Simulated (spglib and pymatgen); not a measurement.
# BaTl3: one structure

Space group P6₃/mmc (No. 194); a = b = 7.8222 Å, c = 5.0839 Å, α = β = 90.00°, γ = 120.00°

| atom | site | symmetry | x | y | z |
|---|---|---|---|---|---|
| Ba | 2d | -6m2 | 0.6667 | 0.3333 | 0.2500 |
| Tl | 6h | mm2 | 0.1469 | 0.2937 | 0.2500 |

**Question.** List the spots of the zero-order Laue zone for the beam along [001].

**Answer.** one of each Friedel pair, out to 0.39 1/Å (kinematic intensities, thin crystal, no double diffraction; above 0.5 % of the strongest):

```csv
hkl,g (1/Å),d (Å),I (%)
100,0.148,6.774,2.6
1 -1 0,0.148,6.774,2.6
010,0.148,6.774,2.6
2 -1 0,0.256,3.911,0.8
110,0.256,3.911,0.8
1 -2 0,0.256,3.911,0.8
200,0.295,3.387,65
2 -2 0,0.295,3.387,65
020,0.295,3.387,65
3 -1 0,0.391,2.560,8.7
3 -2 0,0.391,2.560,8.7
210,0.391,2.560,8.7
2 -3 0,0.391,2.560,8.7
120,0.391,2.560,8.7
1 -3 0,0.391,2.560,8.7
```

The structure is the DFT-relaxed one (GGA, GGA+U or r2SCAN) of Materials Project entry mp-984725. By spglib and pymatgen, symprec 0.01 Å.
